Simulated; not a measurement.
Input (B97M-V/def2-TZVPD):

Input for the program:
```yaml
crystal:
  periodic: [false, false, false]
  atoms:
    - {symbol: Si, position_ang: [0.47670027, 0.09758039, 0.07895092]}
    - {symbol: Cl, position_ang: [-0.03080007, -1.30903185, -1.45979217]}
    - {symbol: Cl, position_ang: [-0.53934245, -0.68873122, 1.74192991]}
    - {symbol: Cl, position_ang: [-0.80774318, 1.71404676, -0.50507511]}
    - {symbol: N, position_ang: [2.02148733, 0.38438684, 0.42792680]}
    - {symbol: H, position_ang: [2.59984185, 0.76634378, -0.31086515]}
basis:
  gaussian:
    orbitals: def2-TZVPD
hamiltonian:
  xc: {name: B97M-V}
total_charge: -1
output: {forces: true}
```

Output:

```
Functional definition: B97M-V
integrals: 0.24 GiB planned
1345 factors; their error is unknown
0.35 GiB of the device are held for the grids
1.35 GiB of device memory are held for the factors and their scratch space
mean field: 1.32 GiB planned
mean field evaluation 1: about -46940.4062 eV, gradient 6.1e1 eV
mean field evaluation 2: about -46843.1211 eV, gradient 1.4e2 eV
mean field evaluation 4: about -46947.2029 eV, gradient 2.2e1 eV
mean field evaluation 8: about -46948.3864 eV, gradient 1.2e-1 eV
mean field evaluation 16: about -46948.3787 eV, gradient 4.7e-4 eV
mean field -46948.37870659 eV, -1725.3210947132 hartree, gradient 1.2e-5 eV, S^2 0.000000; 0 other end points of the search recorded, 0 dependent functions left out
the calculation of the forces begins
reference -46948.37879898 eV, -1725.3210981085 hartree; 37, 37 occupied and 190, 190 virtual orbitals, 1345 factors
Total energy: -46948.37879898 eV, -1725.3210981085 hartree
Atom 0 at     0.476700     0.097580     0.078951 Å, force    -0.163459    -0.022570    -0.061555 eV/Å
Atom 1 at    -0.030800    -1.309032    -1.459792 Å, force     0.041897     0.163633     0.186089 eV/Å
Atom 2 at    -0.539342    -0.688731     1.741930 Å, force     0.155493     0.111318    -0.225946 eV/Å
Atom 3 at    -0.807743     1.714047    -0.505075 Å, force     0.135209    -0.199442     0.071427 eV/Å
Atom 4 at     2.021487     0.384387     0.427927 Å, force    -0.057947     0.002155    -0.053980 eV/Å
Atom 5 at     2.599842     0.766344    -0.310865 Å, force    -0.111193    -0.055094     0.083965 eV/Å
Dipole moment:    -0.441624    -0.040677    -0.230589 e Å
```

It need not be the lowest isomer of its formula. Whether it binds its extra electron was not tested at this geometry.
